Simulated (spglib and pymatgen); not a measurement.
# Rb$_{3}$ScCl$_{6}$ in Fm-3m

```cif
data_Cl24Rb12Sc4
_chemical_formula_sum 'Rb12 Sc4 Cl24'
_space_group_name_H-M_alt 'Fm-3m'
_space_group_IT_number 225
_space_group_name_Hall '-F 4 2 3'
_cell_length_a 11.07856
_cell_length_b 11.07856
_cell_length_c 11.07856
_cell_angle_alpha 90.000
_cell_angle_beta 90.000
_cell_angle_gamma 90.000
loop_
_atom_site_label
_atom_site_type_symbol
_atom_site_symmetry_multiplicity
_atom_site_Wyckoff_symbol
_atom_site_fract_x
_atom_site_fract_y
_atom_site_fract_z
_atom_site_occupancy
Rb1 Rb 8 c 0.25000 0.25000 0.25000 1
Rb2 Rb 4 b 0.50000 0.50000 0.50000 1
Sc1 Sc 4 a 0.00000 0.00000 0.00000 1
Cl1 Cl 24 e 0.00000 0.00000 0.22413 1
```

Problem. What layers does a cut along (211) meet, and what is the surface unit cell?

Solution. Surface mesh 7.834 Å × 19.189 Å, angle 90.0°, area 150.32 Å². The stacking repeats (up to a lateral shift) every 2.261 Å. Layers (atoms within 0.1 Å grouped), per mesh:

```tsv
layer	height (Å)	atoms	formal charge	gap to next (Å)
1	0.00	Cl	-1	0.23
2	0.23	Rb3 Sc	+6	0.23
3	0.47	Cl	-1	0.78
4	1.25	Cl2	-2	0.23
5	1.48	Cl2	-2	0.78
```

With formal charges Rb +1, Sc +3, Cl -1: the layers are charged, but a repeat unit that starts at layer 5 has no dipole, Tasker type II (non-polar for that cut).

Structure: Materials Project mp-1110692, relaxed with DFT. Analysis: spglib and pymatgen, 0.01 Å.
